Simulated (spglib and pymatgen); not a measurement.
# Al3Co(W3C)3 in P6₃/mmc

```cif
data_C6Al6Co2W18
_chemical_formula_sum 'Al6 Co2 W18 C6'
_space_group_name_H-M_alt 'P63/mmc'
_space_group_IT_number 194
_space_group_name_Hall '-P 6c 2c'
_cell_length_a 7.94737
_cell_length_b 7.94737
_cell_length_c 7.85414
_cell_angle_alpha 90.000
_cell_angle_beta 90.000
_cell_angle_gamma 120.000
loop_
_atom_site_label
_atom_site_type_symbol
_atom_site_symmetry_multiplicity
_atom_site_Wyckoff_symbol
_atom_site_fract_x
_atom_site_fract_y
_atom_site_fract_z
_atom_site_occupancy
Al1 Al 6 h 0.11030 0.22059 0.25000 1
Co1 Co 2 a 0.00000 0.00000 0.00000 1
W1 W 12 k 0.40642 0.20321 0.07123 1
W2 W 6 h 0.10272 0.55136 0.25000 1
C1 C 6 g 0.50000 0.50000 0.50000 1
```

### Question
Decompose the zone-centre vibrations into irreducible representations and say which are IR or Raman active.

### Answer
Point group 6/mmm, 32 atoms in the primitive cell, 96 modes. Γ = 4A1g + 3A2g + 4B1g + B2g + 5E1g + 7E2g + 2A1u + 7A2u + 4B1u + 7B2u + 11E1u + 9E2u. Acoustic: A2u + E1u. IR active: 6A2u + 10E1u. Raman active: 4A1g + 5E1g + 7E2g. Silent: 3A2g + 4B1g + B2g + 2A1u + 4B1u + 7B2u + 9E2u. (Labels as in phonopy's character tables, standard setting.)

Coordinates from mp-1201626 of the Materials Project (computed, not measured). Worked out with spglib and pymatgen to 0.01 Å.
